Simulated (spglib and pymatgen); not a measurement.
## Ba₂La(CuO₂)₃ in P4/mmm

```cif
data_Ba2Cu3LaO6
_chemical_formula_sum 'Ba2 La1 Cu3 O6'
_space_group_name_H-M_alt 'P4/mmm'
_space_group_IT_number 123
_space_group_name_Hall '-P 4 2'
_cell_length_a 3.95377
_cell_length_b 3.95377
_cell_length_c 12.05167
_cell_angle_alpha 90.000
_cell_angle_beta 90.000
_cell_angle_gamma 90.000
loop_
_atom_site_label
_atom_site_type_symbol
_atom_site_symmetry_multiplicity
_atom_site_Wyckoff_symbol
_atom_site_fract_x
_atom_site_fract_y
_atom_site_fract_z
_atom_site_occupancy
Ba1 Ba 2 h 0.50000 0.50000 0.19115 1
La1 La 1 d 0.50000 0.50000 0.50000 1
Cu1 Cu 2 g 0.00000 0.00000 0.35113 1
Cu2 Cu 1 a 0.00000 0.00000 0.00000 1
O1 O 2 g 0.00000 0.00000 0.15014 1
O2 O 4 i 0.00000 0.50000 0.36827 1
```

Question: Do the factor-group analysis of the Γ-point phonons.

Answer: Point group 4/mmm, 12 atoms in the primitive cell, 36 modes. Γ = 4A1g + B1g + 5Eg + 6A2u + B2u + 7Eu. Acoustic: A2u + Eu. IR active: 5A2u + 6Eu. Raman active: 4A1g + B1g + 5Eg. Silent: B2u. (Labels as in phonopy's character tables, standard setting.)

Coordinates from mp-1228413 of the Materials Project (computed, not measured). Worked out with spglib and pymatgen to 0.01 Å.
